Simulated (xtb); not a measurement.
HCl₅Si₂, charge -1, doublet, from a rough starting geometry (a state made from the parent by changing its charge; the spin is typed, not shown lowest); GFN2-xTB run with xtb 6.7.1.

Here is a job for xtb.
```
$ xtb mol.xyz --gfn 2 --chrg -1 --uhf 1 --opt vtight --json

# file mol.xyz
8

Cl     1.65576301    -1.92949661     0.81023516
Si     1.19647504    -0.19887055    -0.13866687
Cl     2.13627258     1.30729324     0.75897243
Si    -1.15004961     0.18794369    -0.05094863
Cl    -1.90230299     0.27582902     1.84189131
Cl    -1.59805539     1.91982850    -0.92771890
Cl    -2.15203039    -1.30131795    -0.91240058
H      1.68182222    -0.32054151    -1.48946627
```

The log (banner, timings and long lists left out):

```
   ID    Z sym.   atoms
    1   17 Cl     1, 3, 5-7
    2   14 Si     2, 4
    3    1 H      8

           -------------------------------------------------
          |                Calculation Setup                |
           -------------------------------------------------

           -------------------------------------------------
          |                 G F N 2 - x T B                 |
           -------------------------------------------------

          ...................................................
          :                      SETUP                      :
          :.................................................:
          :  # basis functions                  71          :
          :  # atomic orbitals                  64          :
          :  # shells                           22          :
          :  # electrons                        45          :
          :  max. iterations                   250          :
          :  Hamiltonian                  GFN2-xTB          :
          :  restarted?                      false          :
          :  GBSA solvation                  false          :
          :  PC potential                    false          :
          :  electronic temp.          300.0000000     K    :
          :  accuracy                    1.0000000          :
          :  -> integral cutoff          0.2500000E+02      :
          :  -> integral neglect         0.1000000E-07      :
          :  -> SCF convergence          0.1000000E-05 Eh   :
          :  -> wf. convergence          0.1000000E-03 e    :
          :  Broyden damping             0.4000000          :
          :  net charge                         -1          :
          :  unpaired electrons                  1          :
          ...................................................

 iter      E             dE          RMSdq      gap      omega  full diag
   1    -27.0188739 -0.270189E+02  0.116E+01    0.16       0.0  T
   2    -27.1168292 -0.979553E-01  0.544E+00    0.35       1.0  T
   3    -27.0685281  0.483011E-01  0.489E+00    0.30       1.0  T
   4    -27.0829517 -0.144237E-01  0.369E+00    0.41       1.0  T
   5    -27.1392372 -0.562855E-01  0.129E+00    0.43       1.0  T
   6    -27.1415254 -0.228817E-02  0.882E-01    0.44       1.0  T
   7    -27.1423949 -0.869563E-03  0.412E-01    0.47       1.0  T
   8    -27.1425354 -0.140429E-03  0.218E-01    0.47       1.0  T
   9    -27.1426438 -0.108406E-03  0.717E-02    0.47       1.0  T
  10    -27.1426518 -0.802832E-05  0.301E-02    0.47       1.2  T
  11    -27.1426536 -0.178501E-05  0.210E-02    0.47       1.7  T
  12    -27.1426543 -0.771890E-06  0.156E-02    0.47       2.3  T
  13    -27.1426551 -0.718582E-06  0.937E-03    0.47       3.8  T
  14    -27.1426553 -0.210777E-06  0.103E-02    0.47       3.4  T
  15    -27.1426555 -0.198632E-06  0.274E-03    0.47      12.9  T
  16    -27.1426555 -0.240597E-07  0.145E-03    0.47      24.4  T
  17    -27.1426555 -0.343036E-08  0.621E-04    0.47      57.0  T
  18    -27.1426555 -0.109720E-08  0.400E-04    0.47      88.4  T

   *** convergence criteria satisfied after 18 iterations ***

         :::::::::::::::::::::::::::::::::::::::::::::::::::::
         ::                     SUMMARY                     ::
         :::::::::::::::::::::::::::::::::::::::::::::::::::::
         :: total energy             -27.089489948340 Eh    ::
         :: gradient norm              0.120761274989 Eh/a0 ::
         :: HOMO-LUMO gap              0.469194409911 eV    ::
         ::.................................................::
         :: SCC energy               -27.142621293335 Eh    ::
         :: -> isotropic ES            0.117940339981 Eh    ::
         :: -> anisotropic ES         -0.005371533700 Eh    ::
         :: -> anisotropic XC         -0.014117842746 Eh    ::
         :: -> dispersion             -0.013104531162 Eh    ::
         :: repulsion energy           0.053131344995 Eh    ::
[...]
 * total energy  :   -27.1449001 Eh     change       -0.2328245E-03 Eh
 * total energy  :   -27.1450766 Eh     change       -0.1765724E-03 Eh
 * total energy  :   -27.1453169 Eh     change       -0.2402296E-03 Eh
 * total energy  :   -27.1454331 Eh     change       -0.1162375E-03 Eh
 * total energy  :   -27.1454755 Eh     change       -0.4240427E-04 Eh
 * total energy  :   -27.1455065 Eh     change       -0.3099263E-04 Eh
 * total energy  :   -27.1455150 Eh     change       -0.8507832E-05 Eh
 * total energy  :   -27.1455217 Eh     change       -0.6705994E-05 Eh
 * total energy  :   -27.1455248 Eh     change       -0.3121429E-05 Eh
 * total energy  :   -27.1455257 Eh     change       -0.8733435E-06 Eh
 * total energy  :   -27.1455260 Eh     change       -0.2540465E-06 Eh
 * total energy  :   -27.1455260 Eh     change       -0.8951209E-07 Eh
   *** GEOMETRY OPTIMIZATION CONVERGED AFTER 18 ITERATIONS ***
         :: total energy             -27.145526046210 Eh    ::
[...]
        19        2.0000           -0.2948295              -8.0227
        20        2.0000           -0.2840226              -7.7286
        21        2.0000           -0.2838777              -7.7247
        22        2.0000           -0.2698807              -7.3438
        23        1.0000           -0.1732077              -4.7132 (HOMO)
        24                         -0.0914339              -2.4880 (LUMO)
        25                         -0.0579735              -1.5775
        26                         -0.0540878              -1.4718
        27                         -0.0061835              -0.1683
        28                          0.0227014               0.6177
        29                          0.0592360               1.6119
        30                          0.0782892               2.1304
        31                          0.0883073               2.4030
        32                          0.1252987               3.4096
        33                          0.1337660               3.6400
        34                          0.1343678               3.6563
       ...                                ...                  ...
        64                          1.4125117              38.4364
      -------------------------------------------------------------
                  HL-Gap            0.0817738 Eh            2.2252 eV
             Fermi-level           -0.1769325 Eh           -4.8146 eV

     #   Z          covCN         q      C6AA      α(0)
     1  17 Cl       0.807    -0.399   112.042    16.193
     2  14 Si       3.455     0.445   104.186    19.875
     3  17 Cl       0.807    -0.399   112.043    16.193
     4  14 Si       3.319     0.504   116.830    21.798
     5  17 Cl       0.802    -0.343   110.099    16.051
     6  17 Cl       0.817    -0.387   111.639    16.164
     7  17 Cl       0.817    -0.387   111.639    16.163
     8   1 H        0.909    -0.033     3.702     3.010

 Mol. C6AA /au·bohr⁶  :       5663.534033
 Mol. C8AA /au·bohr⁸  :     272206.078670
 Mol. α(0) /au        :        125.445849

Wiberg/Mayer (AO) data.
largest (>0.10) Wiberg bond orders for each atom

 ---------------------------------------------------------------------------
     #   Z sym  total        # sym  WBO       # sym  WBO       # sym  WBO
 ---------------------------------------------------------------------------
     1  17 Cl   0.988 --     2 Si   0.901
     2  14 Si   3.840 --     4 Si   1.023     1 Cl   0.901     3 Cl   0.901
                             8 H    0.869
     3  17 Cl   0.988 --     2 Si   0.901
     4  14 Si   3.755 --     2 Si   1.023     6 Cl   0.888     7 Cl   0.888
                             5 Cl   0.867
     5  17 Cl   1.039 --     4 Si   0.867
     6  17 Cl   0.998 --     4 Si   0.888
     7  17 Cl   0.998 --     4 Si   0.888
     8   1 H    0.988 --     2 Si   0.869
 ---------------------------------------------------------------------------

Topologies differ in total number of bonds
Writing topology from bond orders to xtbtopo.mol

molecular dipole:
                 x           y           z       tot (Debye)
 q only:        1.246      -0.187      -0.884
   full:        1.085      -0.163      -1.048       3.856
molecular quadrupole (traceless):
                xx          xy          yy          xz          yz          zz
 q only:      -14.257       2.351       0.458      -2.916       0.595      13.799
  q+dip:      -12.183       1.787      -1.020      -1.657       0.406      13.203
   full:      -13.485       2.479       1.752       1.048      -0.062      11.733

optimized geometry written to: xtbopt.xyz

           -------------------------------------------------
          | TOTAL ENERGY              -27.145526046210 Eh   |
          | GRADIENT NORM               0.000043047550 Eh/α |
          | HOMO-LUMO GAP               2.225178321170 eV   |
           -------------------------------------------------

normal termination of xtb
```
